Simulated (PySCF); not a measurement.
Gas-phase reaction: GeS + 4 O → GeO + SO₃

Energies from PySCF (xtb for GFN2), thermal terms from the rigid-rotor harmonic-oscillator model, ideal gas at 1 bar. † marks an energy on the PBE0/def2-TZVP geometry and frequencies; other levels use their own. MP2 and CCSD(T) freeze the core. Open shells (unrestricted): O (multiplicity 3, electronic degeneracy 9); the rest are closed-shell singlets. GFN2 has no spin-polarisation term. Spin-orbit splitting is ignored; it lowers the true energy and changes the entropy of O. Ge: all electrons, no relativistic terms. MP2 isn't extrapolated to the basis-set limit; its ΔH°(298 K) is -1327.4 kJ in def2-SVP and -1620.8 kJ in def2-TZVPP. CCSD(T) isn't extrapolated to the basis-set limit; its ΔH°(298 K) is -1159.6 kJ in def2-SVP and -1433.7 kJ in def2-TZVPP. The harmonic model lacks anharmonicity and excited electronic states, which grow with temperature; levels with a mode under 35 cm⁻¹ are left out. Warning, large T1 diagnostic: GeO, GeS (CCSD(T)/def2-SVP†).

```json
[
 {"level": "CCSD(T)/def2-SVP†", "ΔE electronic, kJ": "-1182", "ΔH°(298 K), kJ": "-1160", "ΔS°(298 K), J/K": "-402", "ΔG°(600 K), kJ": "-915"},
 {"level": "GFN2-xTB", "ΔE electronic, kJ": "-3015", "ΔH°(298 K), kJ": "-2996", "ΔS°(298 K), J/K": "-400", "ΔG°(600 K), kJ": "-2753"},
 {"level": "MP2/def2-SVP†", "ΔE electronic, kJ": "-1350", "ΔH°(298 K), kJ": "-1327", "ΔS°(298 K), J/K": "-402", "ΔG°(600 K), kJ": "-1083"},
 {"level": "PBE0/def2-QZVP†", "ΔE electronic, kJ": "-1520", "ΔH°(298 K), kJ": "-1497", "ΔS°(298 K), J/K": "-402", "ΔG°(600 K), kJ": "-1253"},
 {"level": "LDA/def2-TZVP†", "ΔE electronic, kJ": "-2054", "ΔH°(298 K), kJ": "-2032", "ΔS°(298 K), J/K": "-402", "ΔG°(600 K), kJ": "-1787"}
]
```
ΔH° is lowest at GFN2-xTB and highest at CCSD(T)/def2-SVP†. No reference value is set beside these.
